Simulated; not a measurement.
# Bands, cutoff and cost in G0W0 for BaNaCeBiO6 (F-43m), part 2 of 2

How do accuracy and time trade against each other in G0W0 on BaNaCeBiO6 (F-43m)?

G0W0 on PBE, plane waves, PAW; PAW set soft_1. Known limits of the many-body steps: not at the basis limit; f levels unsure; no spin polarisation; f levels unsure; no spin-orbit coupling; coarse k mesh.

So far. Step 4 (900 empty bands, screening to 180 eV): Against the run with 4×4×4 mesh, 418 empty bands, screening to 108 eV, PAW set soft_1 files, the gap moves by −0.08 eV.

In doubt: one-shot GW on d or f shells is unsure (steps 2, 3, 4, 5, 6, 7), so the values of those runs are not to be relied on.

### 5. Changing the k mesh: 2×2×2 mesh, 418 empty bands, screening to 108 eV, PAW set soft_1 files

A second mesh at equal bands and cutoff isolates the sampling error. Bands and cutoff differ from the step before, so it is read against an earlier run that matches them.

input.yaml

```yaml
crystal:
  lattice:
    - [0.0, 4.34605059, 4.34605059]
    - [4.34605059, 0.0, 4.34605059]
    - [4.34605059, 4.34605059, 0.0]
  atoms:
    - { symbol: Na, position: [0.25, 0.25, 0.25] }
    - { symbol: Ba, position: [0.75, 0.75, 0.75] }
    - { symbol: Ce, position: [0.5, 0.5, 0.5] }
    - { symbol: Bi, position: [0.0, 0.0, 0.0] }
    - { symbol: O, position: [0.75481785, 0.24518215, 0.24518215] }
    - { symbol: O, position: [0.24518215, 0.75481785, 0.75481785] }
    - { symbol: O, position: [0.75481785, 0.75481785, 0.24518215] }
    - { symbol: O, position: [0.24518215, 0.24518215, 0.75481785] }
    - { symbol: O, position: [0.24518215, 0.75481785, 0.24518215] }
    - { symbol: O, position: [0.75481785, 0.24518215, 0.75481785] }
kpoints:
  mp_grid: { grid: [2, 2, 2] }
hamiltonian:
  xc: pbe
  pseudopotentials: { kind: paw, paw: { folder: soft_1 } }
scf:
  occupations: { method: fixed }
gw:
  n_empty_bands: 418
  ecut_chi: 108
  qp_bands: [v3, c3]
  qp_kpoints: band_edges
  screening: { model: contour_deformation }
```

The run is started by

```sh
> dft run input.yaml --threads 2 --pin off --max-ram 92160MiB --backend cuda --events-out ev --progress --plain --runs-dir out --devices 1 --max-vram 13GiB
```

Numbers of over 12 decimals in the logs are rounded to 6 here.

The program printed:

```text
GPUs: using 1 of 1 available (devices: 1).
[...]
GPU FFT provider: cuFFT
GPU libraries: cuBLAS 13.8.2, cuFFT 12.4.0, cuSOLVER 12.3.4
Crystal: 10 atoms, lattice volume = 164.178 Å³
Basis set: ecut = 420 eV, 3143 PW (Γ)
Bands: 51, of which v1, the nominal top of the filled ones, is band 41 counted from 1 (40 counted from 0)
Symmetry: 24 space group operations
[...]
k-points: 3 of 8
[...]
2    40      6.2923   -24.9778     4.6452   -20.0683  0.6837     6.0256     6.0281  root
     2    41      7.1053   -25.8161     5.1402   -20.3773  0.6882     6.8039     6.8067  root
     2    42      8.7991   -17.4291    -2.9210   -21.2881  0.7424     9.7546     9.7371  root
     2    43      9.3162   -22.5818   -12.9397   -37.5330  0.5615    11.6840    11.3277  root ?
     2    44      9.5386   -23.5153   -12.0495   -37.5752  0.5682    11.8891    11.5490  root ?
[key lines of the parts left out:]
SCF converged after 13 iterations
Free energy (F): -29822.174986 eV
Fermi energy:    7.125885 eV
```

Elapsed: 6.4 s, on 1 × NVIDIA H100 80GB HBM3 (shared by 6 runs) with 2 threads of AMD EPYC 7R13 (Zen 3), shared host; peak memory 1.3 GiB; 7 s of CPU time.

This step gave:

```
bands summed                                 : 459
RPA ε∞ on this mesh (eigenvalues)            : 5.940, 5.940, 5.940
plane waves in the screening matrix          : 411
G0W0 gap on the mesh                         : 2.906 eV
k of the valence top                         : 0, 0, 0
k of the conduction bottom                   : 0, -0.5, -0.5
starting gap on the mesh                     : 1.673 eV
least direct G0W0 gap on the computed points : 2.930 eV
```

Against the run with 4×4×4 mesh, 418 empty bands, screening to 108 eV, PAW set soft_1 files, the gap moves by +0.007 eV.

### 6. Changing the frequency model: 4×4×4 mesh, 900 empty bands, screening to 180 eV, plasmon pole, PAW set soft_1 files

A plasmon pole stands in for the full frequency dependence of the screening; this run shows what that costs in accuracy. Bands and cutoff differ from the step before, so it is read against an earlier run that matches them.

input.yaml: that of step 5 with these lines changed.

```diff
@@ -17,3 +17,3 @@
 kpoints:
-  mp_grid: { grid: [2, 2, 2] }
+  mp_grid: { grid: [4, 4, 4] }
 hamiltonian:
@@ -24,6 +24,6 @@
 gw:
-  n_empty_bands: 418
-  ecut_chi: 108
+  n_empty_bands: 900
+  ecut_chi: 180.0
   qp_bands: [v3, c3]
   qp_kpoints: band_edges
-  screening: { model: contour_deformation }
+  screening: { model: godby_needs }
```

The program printed:

```text
GPUs: using 1 of 1 available (devices: 1).
[...]
GPU FFT provider: cuFFT
GPU libraries: cuBLAS 13.8.2, cuFFT 12.4.0, cuSOLVER 12.3.4
Crystal: 10 atoms, lattice volume = 164.178 Å³
Basis set: ecut = 420 eV, 3143 PW (Γ)
Bands: 51, of which v1, the nominal top of the filled ones, is band 41 counted from 1 (40 counted from 0)
Symmetry: 24 space group operations
[...]
k-points: 8 of 64 (time reversal used)
[...]
1    40      6.9488   -25.5311     4.8296   -20.2985  0.7481     6.5445     6.5457  root
[...]
7    41      6.8738   -25.4619     4.8269   -20.2232  0.7479     6.4608     6.4620  root
     7    42      8.8868   -20.7898    -5.3664   -27.7020  0.7445    10.4485    10.4326  root
     7    43      9.2354   -22.6394   -12.4852   -37.6218  0.6804    11.8261    11.7325  root
     7    44      9.4652   -23.5176   -11.5976   -37.5743  0.6833    12.0054    11.9245  root
[key lines of the parts left out:]
SCF converged after 14 iterations
Free energy (F): -29822.318278 eV
Fermi energy:    7.109347 eV
```

It took 1.7 min on 1 × NVIDIA H100 80GB HBM3 (shared by 6 runs) with 2 threads; peak memory 6.5 GiB; 2.8 min of CPU time.

This step gave:

* bands summed: 941
* plasmon-pole fit frequency: 26.24 eV
* RPA ε∞ on this mesh (eigenvalues): 5.388, 5.388, 5.388
* plane waves in the screening matrix: 893
* G0W0 gap on the mesh: 2.933 eV
* k of the valence top: 0, 0, 0
* k of the conduction bottom: 0, -0.5, -0.5
* starting gap on the mesh: 1.684 eV
* least direct G0W0 gap on the computed points: 2.961 eV

Against the run with 4×4×4 mesh, 900 empty bands, screening to 180 eV, PAW set soft_1 files, the gap moves by +0.11 eV.

### 7. Changing the files and raising the bands: 4×4×4 mesh, 1334 empty bands, screening to 234 eV, hard PAW files

Other atomic data (hard PAW) test the pseudisation: the cutoff goes from 420 to 930 eV and the valence electrons from 82 to 90, which opens shells that were frozen. Bands and screening cutoff change too, so the step is no clean test of the files.

This step: G0W0 on PBE, plane waves, PAW.

input.yaml: that of step 6 with these lines changed.

```diff
@@ -20,3 +20,3 @@
   xc: pbe
-  pseudopotentials: { kind: paw, paw: { folder: soft_1 } }
+  pseudopotentials: { kind: paw, source: dft }
 scf:
@@ -24,6 +24,6 @@
 gw:
-  n_empty_bands: 900
-  ecut_chi: 180.0
+  n_empty_bands: 1334
+  ecut_chi: 234.0
   qp_bands: [v3, c3]
   qp_kpoints: band_edges
-  screening: { model: godby_needs }
+  screening: { model: contour_deformation }
```

The program printed:

```text
GPUs: using 1 of 1 available (devices: 1).
[...]
GPU FFT provider: cuFFT
GPU libraries: cuBLAS 13.8.2, cuFFT 12.4.0, cuSOLVER 12.3.4
Crystal: 10 atoms, lattice volume = 164.178 Å³
Basis set: ecut = 930 eV, 10657 PW (Γ)
Bands: 55, of which v1, the nominal top of the filled ones, is band 45 counted from 1 (44 counted from 0)
Symmetry: 24 space group operations
[...]
k-points: 8 of 64 (time reversal used)
[...]
7    44      6.9900   -25.1085     4.5316   -19.8927  0.6847     6.2890     6.3057  root
     7    45      7.1635   -25.4593     4.5706   -20.2178  0.6835     6.4769     6.4926  root
     7    46      9.1804   -20.7485    -5.7027   -27.6494  0.6775    10.4257    10.3785  root
     7    47      9.5327   -22.5756   -13.1972   -37.5357  0.5533    11.5784    11.2955  root ?
     7    48      9.7617   -23.4511   -12.3227   -37.4913  0.5585    11.7561    11.4792  root ?
[key lines of the parts left out:]
SCF converged after 17 iterations
Free energy (F): -33486.708509 eV
Fermi energy:    7.399643 eV
```

The job ended after 2.2 min (1 × NVIDIA H100 80GB HBM3 (shared by 6 runs) with 2 threads; peak memory 6.3 GiB).

Numbers from this step:

```
bands summed                                 : 1379
RPA ε∞ on this mesh (eigenvalues)            : 5.363, 5.363, 5.363
plane waves in the screening matrix          : 1363
G0W0 gap on the mesh                         : 2.891 eV
k of the valence top                         : 0, 0, 0
k of the conduction bottom                   : 0, -0.5, -0.5
starting gap on the mesh                     : 1.685 eV
least direct G0W0 gap on the computed points : 2.915 eV
```

Against the run with 4×4×4 mesh, 900 empty bands, screening to 180 eV, PAW set soft_1 files, the gap moves by +0.07 eV.

### 8. The runs together

Times are wall times on 1 × NVIDIA H100 80GB HBM3 (shared by 6 runs) with 2 threads of AMD EPYC 7R13 (Zen 3), shared host, good to a factor of about two.

```
 mesh           files            frequency  bands summed  cutoff (eV)  start (eV)  G0W0 (eV)     time  host memory (GiB)
4×4×4  PAW set soft_1  contour deformation           188           54       1.684      3.054     10 s                1.3
4×4×4  PAW set soft_1  contour deformation           459          108       1.684      2.899     16 s                1.7
4×4×4  PAW set soft_1  contour deformation           941          180       1.684      2.820     44 s                2.8
2×2×2  PAW set soft_1  contour deformation           459          108       1.673      2.906    6.4 s                1.3
4×4×4  PAW set soft_1         plasmon pole           941          180       1.684      2.933  1.7 min                6.5
4×4×4        hard PAW  contour deformation          1379          234       1.685      2.891  2.2 min                6.3
```

How the two edges are built up, in eV (the quasiparticle level is the starting level plus Σx plus Σc less Vxc):

```
      run               edge  start      Σx     Σc     Vxc     Z     QP
188 bands        valence top   7.11  -25.80   5.29  -20.45  0.70   7.04
188 bands  conduction bottom   8.79  -17.77  -2.23  -21.29  0.76  10.09
459 bands        valence top   7.11  -25.80   5.06  -20.45  0.69   6.82
459 bands  conduction bottom   8.79  -17.77  -2.60  -21.29  0.75   9.71
941 bands        valence top   7.11  -25.80   4.85  -20.45  0.69   6.60
941 bands  conduction bottom   8.79  -17.77  -2.90  -21.29  0.75   9.42
```

### 9. What came out

| Property | Result |
| --- | --- |
| 188 bands, 54 eV | 3.054 eV |
| 459 bands, 108 eV | 2.899 eV |
| 941 bands, 180 eV | 2.820 eV |
| estimated limit in bands and cutoff | 2.74 eV |
| mesh and start | 4×4×4, PBE |

What this shows: A line in one over the bands through the two highest rungs gives 2.74 eV, −0.08 eV from the top rung; the pair below gives 2.79 eV, so the estimate is still falling. The rungs stand 0.31 eV (188 bands), 0.16 eV (459 bands) and 0.08 eV (941 bands) from it. From 188 to 941 bands the gap moves by −0.23 eV while the time grows 4.3-fold. Σc changes by −0.44 eV at the valence top and −0.67 eV at the conduction bottom, so the levels themselves move more than the gap between them. On the 2×2×2 mesh in place of 4×4×4 the gap differs by +0.01 eV, of which −0.01 eV is already in the start. The plasmon-pole model gives +0.11 eV against contour deformation, 10 % of the correction, and saved no time in this program. With hard PAW files and 1379 bands the gap is 2.89 eV; the line for the PAW set soft_1 files gives 2.80 eV at that count, a difference of +0.10 eV that holds the line's own error too. The cheapest rung within 0.1 eV of this estimate is that with 941 bands (44 s). Empty 4f levels lie among the conduction bands. Their place in the start is unsure; it enters the screening, and the edge itself where they lie low. The runs have no spin polarisation. For a closed low-spin shell that is the natural state; where a d or f shell is open it is a constraint, and the gap is then not the crystal's own. The compound holds f electrons or empty f levels, where one-shot G0W0 is unsure. The many-body steps are scalar-relativistic: spin-orbit coupling is not in them.

[Paths, hosts, dates, memory and timing lines, banners, echoed tables and standing remarks are left out of the program output.]

[Logs are printed without paths, hosts, clocks, repeated set-up lines and the standing remarks that a program may print on its own settings, such as how far it seeks lower states.]

[Runs of the session that timed out or met a known fault of the program may be left out.]

[Cells called generated may have been cut or substituted from an entry of the Crystallography Open Database or the Materials Project.]

[Hosts, paths, dates, database ids (printed as entryN), source tags and the programs' standing remarks are cut or masked in the printed files.]
